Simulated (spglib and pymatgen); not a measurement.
Space group P-3m1 (No. 164); a = b = 3.8814 Å, c = 6.4235 Å, α = β = 90.00°, γ = 120.00°

| atom | site | symmetry | x | y | z |
|---|---|---|---|---|---|
| Ti | 1a | -3m. | 0.0000 | 0.0000 | 0.0000 |
| Br | 2d | 3m. | 0.3333 | 0.6667 | 0.2349 |

In a 2×2×2 supercell of the conventional cell, repeated periodically, the Ti atom at (0.0000, 0.0000, 0.0000) of the first cell is replaced by Sc; no atom relaxes.

Q: What space group results, and how do the sites split?

A: Trigonal, point group -3m (order 12, from 12), Pearson symbol hP24. Sites in one of the equivalent settings:

Space group P-3m1 (No. 164); a = b = 7.7628 Å, c = 12.8471 Å, α = β = 90.00°, γ = 120.00°

```
atom  site  symmetry       x       y       z
----  ----  --------  ------  ------  ------
Sc      1a      -3m.  0.0000  0.0000  0.0000
Ti      1b      -3m.  0.0000  0.0000  0.5000
Ti      3e     .2/m.  0.0000  0.5000  0.0000
Ti      3f     .2/m.  0.5000  0.5000  0.5000
Br      6i       .m.  0.1667  0.3333  0.1174
Br      6i       .m.  0.3333  0.1667  0.3826
Br      2d       3m.  0.6667  0.3333  0.1174
Br      2d       3m.  0.3333  0.6667  0.3826
```

The structure is the DFT-relaxed one (GGA, GGA+U or r2SCAN) of Materials Project entry mp-27785. By spglib and pymatgen, symprec 0.01 Å.
